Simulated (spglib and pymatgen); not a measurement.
Simulated powder pattern, Fe Kα, λ = 1.93735 Å (kinematic, ideal powder, no thermal factors, no anomalous dispersion; the 14 strongest lines at most, above 1 %, up to 2θ = 90°):

| 2θ (°) | I/Imax (%) |
|---|---|
| 24.35 | 28 |
| 24.76 | 27 |
| 26.22 | 34 |
| 26.61 | 90 |
| 26.81 | 76 |
| 34.88 | 42 |
| 37.36 | 71 |
| 38.06 | 42 |
| 38.08 | 63 |
| 41.52 | 100 |
| 42.17 | 77 |
| 47.96 | 39 |
| 56.45 | 27 |
| 76.20 | 26 |

Task: Pick the candidate that matches the pattern.
A) Na2CaP2O7, P-1 (No. 2), a = 5.4668 Å, b = 7.1798 Å, c = 8.9288 Å, α = 69.39°, β = 89.13°, γ = 88.90°
B) CaP2H4O4, C2/c (No. 15), a = 15.0949 Å, b = 5.6884 Å, c = 6.5788 Å, α = γ = 90.00°, β = 101.82°
C) NaMo2(P2O7)2, P1 (No. 1), a = 4.9768 Å, b = 7.1404 Å, c = 8.4415 Å, α = 91.60°, β = 92.48°, γ = 106.67°
D) Na3LiP2O7, C222₁ (No. 20), a = 5.5604 Å, b = 9.2426 Å, c = 12.4212 Å, α = β = γ = 90.00°

Result: A, Na2CaP2O7, P-1 (No. 2), a = 5.4668 Å, b = 7.1798 Å, c = 8.9288 Å, α = 69.39°, β = 89.13°, γ = 88.90°

Other candidates: Na3LiP2O7, DFT-relaxed, Materials Project mp-1020164; CaP2H4O4, DFT-relaxed, Materials Project mp-24130; NaMo2(P2O7)2, DFT-relaxed, Materials Project mp-1220983.

Structure: Materials Project mp-561260, relaxed with DFT. By spglib and pymatgen, symprec 0.01 Å.
